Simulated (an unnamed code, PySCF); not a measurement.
Process, species as SMILES: FC(F)(F)CCl → [CH2]Cl + F[C](F)F (the C-C bond at the site shown breaks; other sites are not compared here)
Structures are relaxed separately at B3LYP-D3(BJ)/def2-TZVP in the unnamed code, one conformer each, not searched for the lowest. Frequencies are from the unnamed code or PySCF.

Quantity: bond dissociation energy (enthalpy at 298 K, with B3LYP-D3(BJ) rigid-rotor harmonic-oscillator terms), in kcal/mol. Cores are frozen in the correlated levels unless marked. Open shells are spin-unrestricted. Spin-orbit coupling is left out. Non-relativistic. CBS(X,Y): correlation extrapolated as X^-3; Hartree-Fock from the larger set. [CCSD(T)-MP2]/basis is that difference in the basis named.

```json
[
 {"level": "PBE0-D3(BJ)/def2-TZVPD", "program": "unnamed code + dftd3", "bond dissociation energy (kcal/mol)": "(withheld)"},
 {"level": "M06-2X/def2-TZVPD", "program": "PySCF", "bond dissociation energy (kcal/mol)": "94.8"},
 {"level": "CCSD/cc-pV(T+d)Z", "program": "unnamed code", "bond dissociation energy (kcal/mol)": "92.1"},
 {"level": "CCSD/cc-pwCVTZ", "program": "unnamed code", "bond dissociation energy (kcal/mol)": "(withheld)"},
 {"level": "RI-MP2/CBS(aug-cc-pV(T+d)Z,aug-cc-pV(Q+d)Z)+[CCSD(T)-MP2]/aug-cc-pV(T+d)Z", "program": "unnamed code", "bond dissociation energy (kcal/mol)": "96.1"}
]
```

Q: Some entries are withheld; supply them.

A: 
- PBE0-D3(BJ)/def2-TZVPD, bond dissociation energy (kcal/mol): 89.8
- CCSD/cc-pwCVTZ, bond dissociation energy (kcal/mol): 92.0
